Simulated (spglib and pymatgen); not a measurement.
Space group Fm-3m (No. 225); a = 10.689 Å, b = 10.689 Å, c = 10.689 Å, α = 90.00°, β = 90.00°, γ = 90.00°

```json
[
 {"atom": "Zr", "site": "4a", "symmetry": "m-3m", "x": "0.0000", "y": "0.0000", "z": "0.0000"},
 {"atom": "Zr", "site": "8c", "symmetry": "-43m", "x": "0.2500", "y": "0.2500", "z": "0.2500"},
 {"atom": "Ni", "site": "32f", "symmetry": ".3m", "x": "0.3864", "y": "0.3864", "z": "0.3864"},
 {"atom": "Ni", "site": "48h", "symmetry": "m.m2", "x": "0.0000", "y": "0.1723", "z": "0.1723"},
 {"atom": "B", "site": "24e", "symmetry": "4m.m", "x": "0.0000", "y": "0.0000", "z": "0.2680"}
]
```

Q: Compute the powder pattern for Cu Kα radiation (λ = 1.54184 Å).

A: Simulated powder pattern, Cu Kα, λ = 1.54184 Å (kinematic, ideal powder, no thermal factors, no anomalous dispersion; the 30 strongest lines at most, above 1 %, up to 2θ = 90°):

```tsv
2θ (°)	d (Å)	I/Imax (%)	hkl
23.54	3.779	1.4	(220)
27.68	3.223	2.7	(311)
28.94	3.086	1.9	(222)
33.54	2.672	1.0	(400)
37.63	2.390	29	(420)
41.38	2.182	37	(422)
44.02	2.057	100	(511)+(333)
48.16	1.890	25	(440)
50.52	1.807	20	(531)
51.28	1.781	7.3	(600)+(442)
54.28	1.690	3.5	(620)
56.45	1.630	1.8	(533)
57.16	1.611	8.0	(622)
62.00	1.497	1.1	(711)+(551)
62.68	1.482	1.9	(640)
65.33	1.428	1.4	(642)
70.48	1.336	3.7	(800)
72.37	1.306	1.2	(733)
72.99	1.296	8.0	(644)+(820)
75.47	1.260	28	(660)+(822)
77.31	1.234	12	(751)+(555)
80.35	1.195	2.1	(840)
82.16	1.173	4.3	(911)+(753)
85.15	1.139	1.4	(664)
86.95	1.120	3.7	(931)
89.93	1.091	15	(844)
```

Structure: Materials Project mp-1193952, relaxed with DFT. (spglib and pymatgen; tolerance 0.01 Å.)
